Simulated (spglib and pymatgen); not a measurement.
K3AgSn3Se8 in P4/nbm

Space group P4/nbm, origin choice 1 (No. 125); a = b = 8.3149 Å, c = 13.6820 Å, α = β = γ = 90.00°

```tsv
atom	site	symmetry	x	y	z
K	4g	4..	0.0000	0.0000	0.2740
K	2a	422	0.0000	0.0000	0.0000
Ag	2c	-42m	0.0000	0.5000	0.0000
Sn	4h	2.mm	0.0000	0.5000	0.2408
Sn	2d	-42m	0.0000	0.5000	0.5000
Se	8m	..m	0.1783	0.3217	0.1381
Se	8m	..m	0.3355	0.1645	0.3744
```

**Question.** Decompose the zone-centre vibrations into irreducible representations and say which are IR or Raman active.

**Answer.** Point group 4/mmm, 30 atoms in the primitive cell, 90 modes. Γ = 6A1g + 4A2g + 2B1g + 7B2g + 13Eg + 3A1u + 9A2u + 5B1u + 2B2u + 13Eu. Acoustic: A2u + Eu. IR active: 8A2u + 12Eu. Raman active: 6A1g + 2B1g + 7B2g + 13Eg. Silent: 4A2g + 3A1u + 5B1u + 2B2u. (Labels as in phonopy's character tables, standard setting.)

**Question.** Which tensor components does the point group allow?

**Answer.** 
```
Item                                                                                   Result
------------------------  -------------------------------------------------------------------
Point group                                                                             4/mmm
Centre of inversion                                                                       yes
Chiral (Sohncke) group                                                                     no
Spontaneous polarisation                                                            forbidden
Dielectric tensor                                       2 independent; non-zero ε11, ε22, ε33
Piezoelectric tensor                                                                 all zero
Elastic tensor            6 independent; non-zero C11, C12, C13, C22, C23, C33, C44, C55, C66
```

(Cartesian frame: a along x, b in the xy plane; Voigt indices.)

Coordinates from mp-571594 of the Materials Project (computed, not measured). (spglib and pymatgen; tolerance 0.01 Å.)
